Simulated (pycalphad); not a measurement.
All values are pycalphad results on the COST 507 light-alloy database (1999) (1 atm), not direct measurements. These are 1990s assessments: newer ones move some temperatures and phases. Kinetics are ignored, which matters at the lower temperatures.

# Al-14.59Cu-9.219Mg (wt.%): equilibrium cooling sequence

```
T (K)              phases above              phases below
-----  ------------------------  ------------------------
841.2                    LIQUID           FCC_A1 + LIQUID
778.4           FCC_A1 + LIQUID  FCC_A1 + LIQUID + SPHASE
771.9  FCC_A1 + LIQUID + SPHASE           FCC_A1 + SPHASE
647.7           FCC_A1 + SPHASE     FCC_A1 + SPHASE + TAU
```

Changes were sought between steps of 40 K, so a narrower field can be missed.

Database names, with the compositions (at.%) that they take in these runs: SPHASE: Al 50 Cu 25 Mg 25; TAU: Al 49-52 Mg 39 Cu 9-11. FCC_A1 is fcc.
